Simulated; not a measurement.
# Li2VP2O7: paramagnetic NMR shifts

How far does V shift the 7Li, 31P and 17O resonances of Li2VP2O7 at 330 K?

Method: DFT, PBEsol+U, plane-wave PAW, default files (PAW set soft_2), collinear spin, scalar-relativistic.

## (1) Starting point

The cell holds 24 atoms: 2 V, 4 P, 14 O and 4 Li. Its edges and angles: a = 5.040 Å, b = 6.970 Å, c = 8.416 Å, α = 67.0°, β = 87.9°, γ = 88.1°.

The cell is a computed entry of the Materials Project; it need not be the form that is stable at ambient conditions. The atoms were relaxed beforehand at this level of theory at fixed cell, with all moments parallel.

## (2) Saturated spin state

With all V moments parallel, the spin density at each nucleus is that of the fully magnetised paramagnet. A Hubbard U holds the open shell closer to the ion than the plain functional does, which changes how much spin reaches the ligands.

Input file input.yaml:

```yaml
crystal:
  lattice:
    - [5.039615, 0.0, 0.0]
    - [0.228932, 6.966335, 0.0]
    - [0.305552, 3.278179, 7.745189]
  atoms:
    - { symbol: V, position: [0.7550001929, 0.7750432959, 0.2755448931], spin: 3.0 }
    - { symbol: V, position: [0.2449998071, 0.2249567041, 0.7244551069], spin: 3.0 }
    - { symbol: P, position: [0.7779087528, 0.888437964, 0.8216342436] }
    - { symbol: P, position: [0.7226798853, 0.5522179649, 0.694113403] }
    - { symbol: P, position: [0.2773201147, 0.4477820351, 0.305886597] }
    - { symbol: P, position: [0.2220912472, 0.111562036, 0.1783657564] }
    - { symbol: O, position: [0.9221640347, 0.0802335118, 0.2132288628] }
    - { symbol: O, position: [0.8666310298, 0.7048073642, 0.5337317636] }
    - { symbol: O, position: [0.8731751123, 0.3465096669, 0.7841784734] }
    - { symbol: O, position: [0.7133071737, 0.6579145135, 0.8354331428] }
    - { symbol: O, position: [0.6912320832, 0.8752445043, 0.0017784079] }
    - { symbol: O, position: [0.6088899621, 0.048635368, 0.6812165192] }
    - { symbol: O, position: [0.5681219422, 0.4774317405, 0.3348887389] }
    - { symbol: O, position: [0.4318780578, 0.5225682595, 0.6651112611] }
    - { symbol: O, position: [0.3911100379, 0.951364632, 0.3187834808] }
    - { symbol: O, position: [0.3087679168, 0.1247554957, 0.9982215921] }
    - { symbol: O, position: [0.2866928263, 0.3420854865, 0.1645668572] }
    - { symbol: O, position: [0.1268248877, 0.6534903331, 0.2158215266] }
    - { symbol: O, position: [0.1333689702, 0.2951926358, 0.4662682364] }
    - { symbol: O, position: [0.0778359653, 0.9197664882, 0.7867711372] }
    - { symbol: Li, position: [0.7699309496, 0.2172051971, 0.4550965977] }
    - { symbol: Li, position: [0.7122667431, 0.1647186826, 0.9978816319] }
    - { symbol: Li, position: [0.2877332569, 0.8352813174, 0.0021183681] }
    - { symbol: Li, position: [0.2300690504, 0.7827948029, 0.5449034023] }
magnetization:
  spin_polarized: true
kpoints:
  mp_grid: { grid: [5, 4, 3] }
scf:
  lower_state_search: "off"
  occupations: { method: fermi_dirac, width: 0.02 }
hamiltonian:
  xc: pbesol
  hubbard: [{ species: V, l: d, u_eff: 3.25 }]
output:
  efg:
    contact_densities: true
    quadrupole_moments_barn: { V: -0.052, O: -0.02558, Li: -0.0401 }
  forces: false
  write_density: true
  write_potential: true
  elf: true
  volumetric_format: npy
```

Command:

```bash
$ dft run input.yaml --threads 4 --pin off --max-ram 16384MiB --backend cpu --events-out ev --progress --plain --runs-dir out
```

Numbers of over 12 decimals in the logs are rounded to 6 here.

What it wrote:

```text
[a pick of lines, long numbers rounded; other set-up, energy and force rows are left out]
Functional definition: PBEsol
Crystal: 24 atoms, lattice volume = 271.915 Å³
Basis set: ecut = 420 eV, 5323 PW (Γ)
Symmetry: 2 space group operations
Magnetic group: BNS 2.4 (UNI 4), of the structure as read, at distance tolerance 6.5e-5 Å
k-points: 31 of 60
Functional: x = pbesol(κ = 0.804, μ = 0.123457), c = pbesol(β = 0.046)
SCF iter   1: F=—  HF=-17429.845993 eV  |F-HF|=—  |Δ(HF+E_count)|=         —  Δρ=1.53e-1 (↑1.53e-1 ↓6.37e-2)  dr2=2.04e2  dr2_m=7.08e0  M=9.301 μB ∫|m|=9.565 μB  β_m=0.30  ethr=3.10e-3  ⟨swp⟩=7.0  Hψ=27730  notcnv=0  defer=199
preconditioner: auto → Kerker (q_TF=auto, 2.448 Å⁻¹)  [metal: Δε(μ)=0.006 eV  Ē_g=14.553 eV  σ=0.020 eV  W_gap=0.07  n_scr=64 (ndim 8)  ℏωp=24.5 eV  f_vac=0.028  D(μ)=12.11/eV (n_scr^D=104)]
SCF iter   2: F=—  HF=-17413.294857 eV  |F-HF|=—  |Δ(HF+E_count)|=    1.66e1  Δρ=4.43e-2 (↑4.43e-2 ↓3.98e-2)  dr2=2.04e1  dr2_m=5.80e-1  M=6.000 μB ∫|m|=6.928 μB  β_m=0.30  ethr=3.10e-3  ⟨swp⟩=4.0  Hψ=13082  notcnv=0  defer=1098
preconditioner: auto → Resta (q_TF=auto, 2.448 Å⁻¹)  ε∞=3.6  [insulator: Δε(μ)=1.238 eV  Ē_g=15.292 eV  σ=0.020 eV  W_gap=1.00  n_scr=64 (ndim 8)  ℏωp=24.5 eV  f_vac=0.022  D(μ)=0.00/eV (n_scr^D=0)  ε∞_Penn≈3.6]
SCF iter   3: F=—  HF=-17410.610577 eV  |F-HF|=—  |Δ(HF+E_count)|=    2.68e0  Δρ=2.81e-2 (↑2.81e-2 ↓2.26e-2)  dr2=7.40e0  dr2_m=3.84e-1  M=6.000 μB ∫|m|=6.696 μB  β_m=0.30  ethr=3.10e-3  ⟨swp⟩=2.2  Hψ=10738  notcnv=0  defer=1281
SCF iter   4: F=—  HF=-17410.239070 eV  |F-HF|=—  |Δ(HF+E_count)|=   3.72e-1  Δρ=2.18e-2 (↑2.18e-2 ↓1.60e-2)  dr2=3.33e0  dr2_m=2.61e-1  M=6.000 μB ∫|m|=6.528 μB  β_m=0.65  ethr=3.10e-3  ⟨swp⟩=3.5  Hψ=7532  notcnv=0  defer=1271
SCF iter   5: F=—  HF=-17410.605147 eV  |F-HF|=—  |Δ(HF+E_count)|=   3.66e-1  Δρ=3.51e-3 (↑3.51e-3 ↓3.04e-3)  dr2=1.46e-1  dr2_m=1.81e-3  M=6.000 μB ∫|m|=6.289 μB  β_m=0.66  ethr=2.34e-3  ⟨swp⟩=4.5  Hψ=12003  notcnv=0  defer=1217
SCF iter   6: F=—  HF=-17410.604111 eV  |F-HF|=—  |Δ(HF+E_count)|=   1.04e-3  Δρ=1.53e-3 (↑1.53e-3 ↓1.31e-3)  dr2=2.89e-2  dr2_m=4.41e-4  M=6.000 μB ∫|m|=6.254 μB  β_m=0.76  ethr=1.03e-4  ⟨swp⟩=4.5  Hψ=11375  notcnv=0  defer=1197
SCF iter   7: F=—  HF=-17410.614717 eV  |F-HF|=—  |Δ(HF+E_count)|=   1.06e-2  Δρ=6.29e-4 (↑6.21e-4 ↓6.29e-4)  dr2=5.47e-3  dr2_m=4.12e-5  M=6.000 μB ∫|m|=6.248 μB  β_m=0.82  ethr=2.04e-5  ⟨swp⟩=3.8  Hψ=9155  notcnv=0  defer=1193
SCF iter   8: F=—  HF=-17410.618362 eV  |F-HF|=—  |Δ(HF+E_count)|=   3.65e-3  Δρ=4.71e-4 (↑4.71e-4 ↓4.36e-4)  dr2=2.06e-3  dr2_m=1.15e-5  M=6.000 μB ∫|m|=6.245 μB  β_m=0.74  ethr=3.85e-6  ⟨swp⟩=2.3  Hψ=9308  notcnv=0  defer=1192
SCF iter   9: F=—  HF=-17410.618733 eV  |F-HF|=—  |Δ(HF+E_count)|=   3.71e-4  Δρ=1.11e-4 (↑1.11e-4 ↓8.70e-5)  dr2=9.96e-5  dr2_m=2.58e-6  M=6.000 μB ∫|m|=6.244 μB  β_m=0.87  ethr=1.45e-6  ⟨swp⟩=2.0  Hψ=8558  notcnv=0  defer=1192
SCF iter  10: F=—  HF=-17410.619032 eV  |F-HF|=—  |Δ(HF+E_count)|=   2.99e-4  Δρ=5.22e-5 (↑5.22e-5 ↓3.99e-5)  dr2=1.73e-5  dr2_m=6.18e-7  M=6.000 μB ∫|m|=6.245 μB  β_m=0.92  ethr=7.02e-8  ⟨swp⟩=3.5  Hψ=11930  notcnv=0  defer=1192
SCF iter  11: F=—  HF=-17410.619045 eV  |F-HF|=—  |Δ(HF+E_count)|=   1.31e-5  Δρ=3.43e-5 (↑3.43e-5 ↓3.02e-5)  dr2=7.48e-6  dr2_m=1.67e-7  M=6.000 μB ∫|m|=6.245 μB  β_m=0.84  ethr=1.22e-8  ⟨swp⟩=2.0  Hψ=8765  notcnv=0  defer=1192
SCF iter  12: F=—  HF=-17410.619047 eV  |F-HF|=—  |Δ(HF+E_count)|=   2.02e-6  Δρ=1.18e-5 (↑1.18e-5 ↓3.98e-6)  dr2=1.75e-7  dr2_m=7.67e-8  M=6.000 μB ∫|m|=6.245 μB  β_m=0.92  ethr=5.26e-9  ⟨swp⟩=2.0  Hψ=8839  notcnv=0  defer=1192
SCF iter  13: F=—  HF=-17410.619048 eV  |F-HF|=—  |Δ(HF+E_count)|=   1.15e-6  Δρ=6.93e-6 (↑6.93e-6 ↓3.12e-6)  dr2=1.19e-7  dr2_m=2.22e-8  M=6.000 μB ∫|m|=6.245 μB  β_m=0.96  ethr=7.04e-11  ⟨swp⟩=16.6  Hψ=34886  notcnv=0
SCF iter  14: F=—  HF=-17410.619049 eV  |F-HF|=—  |Δ(HF+E_count)|=   4.00e-7  Δρ=5.51e-6 (↑5.51e-6 ↓4.05e-6)  dr2=1.57e-7  dr2_m=7.22e-9  M=6.000 μB ∫|m|=6.245 μB  β_m=0.90  ethr=7.04e-11  ⟨swp⟩=3.6  Hψ=15200  notcnv=0
SCF iter  15: F=-17410.619049 eV  HF=-17410.619049 eV  |F-HF|=6.76e-9  |Δ(HF+E_count)|=   7.88e-8  Δρ=1.54e-6 (↑1.54e-6 ↓1.19e-6)  dr2=1.37e-8  dr2_m=6.94e-10  M=6.000 μB ∫|m|=6.245 μB  ethr=7.04e-11  ⟨swp⟩=1.8  Hψ=16659  notcnv=0
SCF 1 converged in 15 iterations: F = -17410.619049 eV  dr2 = 1.37e-8
SCF converged after 15 iterations
Magnetization: 6.0000 μB (74.0000 up, 68.0000 down)
Absolute magnetization: 6.2475 μB (∫|ρ↑−ρ↓|, with the PAW one-centre terms)
Per-site moments (μB) at R_I (Å): [(2.261381, 0.876740), (2.261381, 0.876740), (0.00246788, 0.631466), (0.00355068, 0.629259), (0.00355068, 0.629259), (0.00246788, 0.631466), (-0.00322, 0.633412), (-0.00249219, 0.630695), (-0.00211181, 0.629259), (-0.00010954, 0.663481), (-0.00104301, 0.631466), (-0.00405171, 0.632202), (-0.00239606, 0.630373), (-0.00239606, 0.630373), (-0.00405171, 0.632202), (-0.00104301, 0.631466), (-0.00010954, 0.663481), (-0.00211181, 0.629259), (-0.00249219, 0.630695), (-0.00322, 0.633412), (0.00056666, 0.801658), (0.00112327, 0.791262), (0.00112327, 0.791262), (0.00056666, 0.801658)]
Free energy (F): -17410.619049 eV
Fermi energy:    7.711409 eV
[...]
atom   6  P  V_zz =    +4.492878   η = 0.3224   by run symmetry: allowed
            electrostatic potential = -1488.547937 V   contact ρ = 15950.015483 e/Å³   contact ρ_s (e/Å³): all electrons +0.188013, valence +0.184173
  atom   7  O  V_zz =    +8.119943   η = 0.2383   by run symmetry: allowed   C_q = -5.0224 MHz
            electrostatic potential = -619.765208 V   contact ρ = 2142.698164 e/Å³   contact ρ_s (e/Å³): all electrons -0.068533, valence -0.072362
  atom   8  O  V_zz =    +8.351990   η = 0.3762   by run symmetry: allowed   C_q = -5.1659 MHz
            electrostatic potential = -619.851426 V   contact ρ = 2142.287521 e/Å³   contact ρ_s (e/Å³): all electrons -0.099530, valence -0.100618
  atom   9  O  V_zz =    +8.821151   η = 0.4142   by run symmetry: allowed   C_q = -5.4561 MHz
            electrostatic potential = -619.941515 V   contact ρ = 2142.169057 e/Å³   contact ρ_s (e/Å³): all electrons -0.088039, valence -0.088603
  atom  10  O  V_zz =   +12.775938   η = 0.4311   by run symmetry: allowed   C_q = -7.9022 MHz
            electrostatic potential = -618.711289 V   contact ρ = 2141.679685 e/Å³   contact ρ_s (e/Å³): all electrons +0.040166, valence +0.038451
  atom  11  O  V_zz =    +9.293650   η = 0.2933   by run symmetry: allowed   C_q = -5.7483 MHz
            electrostatic potential = -619.786899 V   contact ρ = 2141.806073 e/Å³   contact ρ_s (e/Å³): all electrons -0.154399, valence -0.149624
  atom  12  O  V_zz =    +8.879477   η = 0.3587   by run symmetry: allowed   C_q = -5.4921 MHz
            electrostatic potential = -619.921409 V   contact ρ = 2142.564084 e/Å³   contact ρ_s (e/Å³): all electrons -0.107696, valence -0.111488
  atom  13  O  V_zz =    +8.577940   η = 0.4264   by run symmetry: allowed   C_q = -5.3056 MHz
            electrostatic potential = -619.969053 V   contact ρ = 2142.396828 e/Å³   contact ρ_s (e/Å³): all electrons -0.122736, valence -0.122317
  atom  14  O  V_zz =    +8.577940   η = 0.4264   by run symmetry: allowed   C_q = -5.3056 MHz
            electrostatic potential = -619.969053 V   contact ρ = 2142.396828 e/Å³   contact ρ_s (e/Å³): all electrons -0.122736, valence -0.122317
  atom  15  O  V_zz =    +8.879477   η = 0.3587   by run symmetry: allowed   C_q = -5.4921 MHz
            electrostatic potential = -619.921409 V   contact ρ = 2142.564084 e/Å³   contact ρ_s (e/Å³): all electrons -0.107696, valence -0.111488
  atom  16  O  V_zz =    +9.293650   η = 0.2933   by run symmetry: allowed   C_q = -5.7483 MHz
            electrostatic potential = -619.786899 V   contact ρ = 2141.806073 e/Å³   contact ρ_s (e/Å³): all electrons -0.154399, valence -0.149624
  atom  17  O  V_zz =   +12.775938   η = 0.4311   by run symmetry: allowed   C_q = -7.9022 MHz
            electrostatic potential = -618.711289 V   contact ρ = 2141.679685 e/Å³   contact ρ_s (e/Å³): all electrons +0.040166, valence +0.038451
  atom  18  O  V_zz =    +8.821151   η = 0.4142   by run symmetry: allowed   C_q = -5.4561 MHz
            electrostatic potential = -619.941515 V   contact ρ = 2142.169057 e/Å³   contact ρ_s (e/Å³): all electrons -0.088039, valence -0.088603
  atom  19  O  V_zz =    +8.351990   η = 0.3762   by run symmetry: allowed   C_q = -5.1659 MHz
            electrostatic potential = -619.851426 V   contact ρ = 2142.287521 e/Å³   contact ρ_s (e/Å³): all electrons -0.099530, valence -0.100618
  atom  20  O  V_zz =    +8.119943   η = 0.2383   by run symmetry: allowed   C_q = -5.0224 MHz
            electrostatic potential = -619.765208 V   contact ρ = 2142.698164 e/Å³   contact ρ_s (e/Å³): all electrons -0.068533, valence -0.072362
  atom  21  Li V_zz =    +0.178823   η = 0.3935   by run symmetry: allowed   C_q = -0.1734 MHz
            electrostatic potential = -168.020159 V   contact ρ = 92.956924 e/Å³   contact ρ_s (e/Å³): all electrons +0.001989, valence +0.001975
  atom  22  Li V_zz =    +0.166405   η = 0.2031   by run symmetry: allowed   C_q = -0.1613 MHz
            electrostatic potential = -168.077016 V   contact ρ = 93.018133 e/Å³   contact ρ_s (e/Å³): all electrons +0.000480, valence +0.000572
  atom  23  Li V_zz =    +0.166405   η = 0.2031   by run symmetry: allowed   C_q = -0.1613 MHz
            electrostatic potential = -168.077016 V   contact ρ = 93.018133 e/Å³   contact ρ_s (e/Å³): all electrons +0.000480, valence +0.000572
  atom  24  Li V_zz =    +0.178823   η = 0.3935   by run symmetry: allowed   C_q = -0.1734 MHz
            electrostatic potential = -168.020159 V   contact ρ = 92.956924 e/Å³   contact ρ_s (e/Å³): all electrons +0.001989, valence +0.001975
--- Band table (eV; the first three rows and the last of 62) ---
  k-point 0 ↑: bands = ["-57.2692", "-57.2692", "-38.1015", "-38.0972", "-38.0845", "-38.0840", "-31.2932", "-31.2925", "-31.2812", "-31.2812", "-31.2669", "-31.2668", "-16.9096", "-16.8092", "-15.5543", "-15.5029", "-14.3525", "-14.1830", "-13.6660", "-13.6080", "-13.4907", "-13.4647", "-13.3831", "-13.3621", "-13.3335", "-13.2961", "-5.4259", "-5.3489", "-3.0437", "-2.6201", "-1.9822", "-1.8617", "-1.6650", "-1.259 [...]
  k-point 1 ↑: bands = ["-57.2692", "-57.2692", "-38.1015", "-38.0972", "-38.0845", "-38.0840", "-31.2931", "-31.2927", "-31.2813", "-31.2812", "-31.2669", "-31.2668", "-16.8854", "-16.8307", "-15.5509", "-15.5241", "-14.3078", "-14.2237", "-13.6508", "-13.5679", "-13.5179", "-13.4732", "-13.3811", "-13.3585", "-13.3354", "-13.3052", "-5.4342", "-5.3775", "-2.9134", "-2.6735", "-2.0154", "-1.9481", "-1.6694", "-1.460 [...]
  k-point 2 ↑: bands = ["-57.2692", "-57.2692", "-38.1015", "-38.0972", "-38.0846", "-38.0840", "-31.2931", "-31.2926", "-31.2813", "-31.2812", "-31.2669", "-31.2668", "-16.8810", "-16.8078", "-15.6023", "-15.5598", "-14.2858", "-14.1620", "-13.6662", "-13.5835", "-13.5077", "-13.4713", "-13.3865", "-13.3678", "-13.3229", "-13.2939", "-5.4724", "-5.4079", "-2.9929", "-2.6666", "-2.0028", "-1.8837", "-1.6389", "-1.347 [...]
  k-point 30 ↓: bands = ["-54.6490", "-54.6490", "-38.0992", "-38.0957", "-38.0833", "-38.0830", "-28.7217", "-28.7216", "-28.6943", "-28.6940", "-28.6521", "-28.6519", "-16.8162", "-16.8097", "-15.5601", "-15.5019", "-14.1959", "-14.1765", "-13.7168", "-13.5591", "-13.5256", "-13.4597", "-13.4185", "-13.4177", "-13.3842", "-13.3615", "-5.4421", "-5.3836", "-2.6226", "-2.5279", "-1.8252", "-1.7513", "-1.4708", "-1.31 [...]
Occupation matrices written to <dir>
```

The job ended after 40 s (4 threads of Intel Xeon Platinum 8375C at 2.90GHz (Ice Lake), shared host; peak memory 2 GiB).

The cell holds 6.00 μB on 2 V, so S = 1.50. The contact field is B = (2μ₀/3) μB ρ_s, 7.769 T for 1 e/Å³, and A_iso = γB/(2πS) sums over all ions. The valence part leaves out the polarisation of the shells that the files keep in the core (H has none; for Li and Na most or all inner electrons count as valence):

```tsv
site	atom	atoms in cell	links to V	field (T)	valence part (T)	A_iso (MHz)
Li(1)	21	2	3 V through links of 108 to 112° (2) and 120° (1)	0.0155	0.0153	0.171
Li(2)	22	2	3 V through links of 85° (2), 101° (1) and 113° (1)	0.00373	0.00444	0.0411
P(1)	3	2	3 V through links of 120 to 126° (2) and 151° (1)	1.46	1.43	16.8
P(2)	4	2	3 V through links of 125 to 132° (3)	2.41	2.36	27.8
O(1)	7	2	bonded to 1 V at 2.17 Å	-0.532	-0.562	2.05
O(2)	8	2	bonded to 1 V at 2.13 Å	-0.773	-0.782	2.98
O(3)	9	2	bonded to 1 V at 2.15 Å	-0.684	-0.688	2.63
O(4)	10	2	no V within 3.2 Å	0.312	0.299	-1.20
O(5)	11	2	bonded to 1 V at 2.16 Å	-1.20	-1.16	4.62
O(6)	12	2	bonded to 1 V at 2.27 Å	-0.837	-0.866	3.22
O(7)	13	2	bonded to 1 V at 2.17 Å	-0.954	-0.950	3.67
```

Spin density in the bc plane at fractional x = 0.277, with atoms of V and P and O and Li within 0.2 Å of it.

Ten even steps from '0' (0.0 e/Å³) to '9' (2.5 e/Å³), each cell a mean:
```
0000000000000000000
0000000000000000000
0000000000000000000
0000000000000000000
0023320000000000000
0026951000000000000
0014861000000000000
0001221000000000000
0000000000000000000
0000000000000000000
0000000000000000000
0000000000000000000
0000000000000000000
0000000000000000000
0000000000000000000
0000000000000000000
0000000000000000000
0000000000000000000
0000000000000000000
0000000000000000000
0000000000000000000
0000000000000000000
```
Columns run along b (7.0 Å), rows up along c (8.4 Å). Atoms in or near the plane, at fractional coordinates: V at (0.22, 0.72), P at (0.45, 0.31), O at (0.12, 0.00), O at (0.34, 0.16), Li at (0.84, 0.00).

(Continued in part 2 of 2.)

[Logs are printed without paths, hosts, clocks, repeated set-up lines and the standing remarks that a program may print on its own settings, such as how far it seeks lower states.]

[Hosts, paths, dates, database ids (printed as entryN), source tags and the programs' standing remarks are cut or masked in the printed files.]
